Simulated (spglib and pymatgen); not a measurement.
**EuAgBi: one structure**

```
CELL_PARAMETERS angstrom
      4.89481     0.00000     0.00000
     -2.44741     4.23903     0.00000
      0.00000     0.00000     8.32510
ATOMIC_POSITIONS crystal
  Eu 0.00000 0.00000 0.00000
  Eu 0.00000 0.00000 0.50000
  Ag 0.33333 0.66667 0.75000
  Ag 0.66667 0.33333 0.25000
  Bi 0.33333 0.66667 0.25000
  Bi 0.66667 0.33333 0.75000
```

Problem. Convert this structure to an XYZ file.

Solution. 
```xyz
6
Lattice="4.8948 0.0000 0.0000 -2.4474 4.2390 0.0000 0.0000 0.0000 8.3251" Properties=species:S:1:pos:R:3 pbc="T T T"
Eu     0.0000     0.0000     0.0000
Eu     0.0000     0.0000     4.1626
Ag     0.0000     2.8260     6.2438
Ag     2.4474     1.4130     2.0813
Bi     0.0000     2.8260     2.0813
Bi     2.4474     1.4130     6.2438
```

The structure is the DFT-relaxed one (GGA, GGA+U or r2SCAN) of Materials Project entry mp-23378. By spglib and pymatgen, symprec 0.01 Å.
